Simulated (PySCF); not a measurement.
Method: B3LYP-D3(BJ)/def2-TZVP (PySCF 2.14.0). Gas-phase values, no solvent. One relaxed conformer stands for a flexible species; it need not be the lowest. B3LYP has the VWN-RPA correlation part, as in Gaussian. 

Reference species (SMILES): `BC=[SiH2]` (neutral, multiplicity 1).

```json
{
 "HOMO–LUMO gap": "4.67 eV",
 "HOMO": "-7.20 eV"
}
```

Changed species: `B=[SiH]C`.

Problem. What does the change do to the HOMO–LUMO gap and HOMO?

Solution. the HOMO–LUMO gap drops by 2.14 eV, to 2.53 eV; the HOMO goes up by 1.91 eV, to -5.29 eV.
